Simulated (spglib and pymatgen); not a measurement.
## Bi3Pt2Pb: a form to analyse

This cell was written in a non-standard basis with a shifted origin.

```
Bi3Pt2Pb
1.0
   -3.27299     2.98557    -3.63041
    6.20284    -3.31918     0.71465
   -6.19649    -2.85851    -5.89938
Bi Pb Pt
3 1 2
Direct
  0.74539   0.31659   0.56540
  0.67378   0.81659   0.06496
  0.89940   0.31659   0.84022
  0.96760   0.81659   0.34281
  0.32087   0.31659   0.20134
  0.82292   0.81659   0.70369
```

Task: Reduce this cell to its standard setting and name the space group.

Result: Monoclinic, point group m, Pearson symbol mP6; the primitive cell holds 6 atoms. Sites, in one of the equivalent choices of origin:

Space group Pm (No. 6); a = 5.7277 Å, b = 4.1469 Å, c = 6.9173 Å, α = γ = 90.00°, β = 90.52°

```json
[
 {"atom": "Bi", "site": "1b", "symmetry": "m", "x": "0.2860", "y": "0.5000", "z": "0.8619"},
 {"atom": "Bi", "site": "1a", "symmetry": "m", "x": "0.2139", "y": "0.0000", "z": "0.3623"},
 {"atom": "Bi", "site": "1a", "symmetry": "m", "x": "0.7851", "y": "0.0000", "z": "0.6371"},
 {"atom": "Pt", "site": "1b", "symmetry": "m", "x": "0.4981", "y": "0.5000", "z": "0.5006"},
 {"atom": "Pt", "site": "1a", "symmetry": "m", "x": "0.0025", "y": "0.0000", "z": "0.9983"},
 {"atom": "Pb", "site": "1b", "symmetry": "m", "x": "0.7143", "y": "0.5000", "z": "0.1397"}
]
```

Coordinates from mp-1227493 of the Materials Project (computed, not measured). (spglib and pymatgen; tolerance 0.01 Å.)
